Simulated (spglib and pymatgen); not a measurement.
**DyZn₃ in Pnma**

Space group Pnma (No. 62); a = 6.611 Å, b = 4.339 Å, c = 9.982 Å, α = β = γ = 90.00°

```
atom  site  symmetry       x       y       z
----  ----  --------  ------  ------  ------
Dy      4c       .m.  0.2227  0.7500  0.1598
Zn      4c       .m.  0.0372  0.2500  0.3929
Zn      4c       .m.  0.2236  0.2500  0.9546
Zn      4c       .m.  0.4186  0.2500  0.3550
```

The cell is strained by -2 % along [001]; perpendicular directions and fractional coordinates are kept.

Q: What space group results, and how do the sites split?

A: Orthorhombic, point group mmm (order 8, from 8), Pearson symbol oP16. Geometry alone; nothing is said of energy. Sites in one of the equivalent settings:

Space group Pnma (No. 62); a = 6.6112 Å, b = 4.3395 Å, c = 9.7825 Å, α = β = γ = 90.00°

```
atom  site  symmetry       x       y       z
----  ----  --------  ------  ------  ------
Dy      4c       .m.  0.2227  0.7500  0.1598
Zn      4c       .m.  0.0372  0.2500  0.3929
Zn      4c       .m.  0.2236  0.2500  0.9546
Zn      4c       .m.  0.4186  0.2500  0.3550
```

The structure is the DFT-relaxed one (GGA, GGA+U or r2SCAN) of Materials Project entry mp-30626. Analysis: spglib and pymatgen, 0.01 Å.
